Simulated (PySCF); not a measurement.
Gas-phase reaction: (CH3)3Si → (CH3)2Si + CH3

Method: PySCF energies plus ideal-gas RRHO corrections (1 bar). † marks an energy on the PBE0/def2-TZVP geometry and frequencies. Open shells (unrestricted): (CH3)3Si (multiplicity 2), CH3 (multiplicity 2); the rest are closed-shell singlets. (CH3)3Si, (CH3)2Si: computed as isolated molecules; such fragments, hydroxides, amides, oligomers or adducts are transient or little studied in the gas.

HF/def2-TZVP† gives ΔH°(298 K) = 224 kJ.

### Question
What do LDA/def2-TZVP†, ωB97X-V/def2-TZVP†, BLYP/def2-TZVP† give?

### Answer
LDA/def2-TZVP†: 318 kJ; ωB97X-V/def2-TZVP†: 275 kJ; BLYP/def2-TZVP†: 236 kJ. For scale, ΔH°(298 K) is 224 kJ at this level, 259 kJ at ωB97M-V/def2-TZVP†, and runs from 218 to 318 kJ over the 19 levels computed.
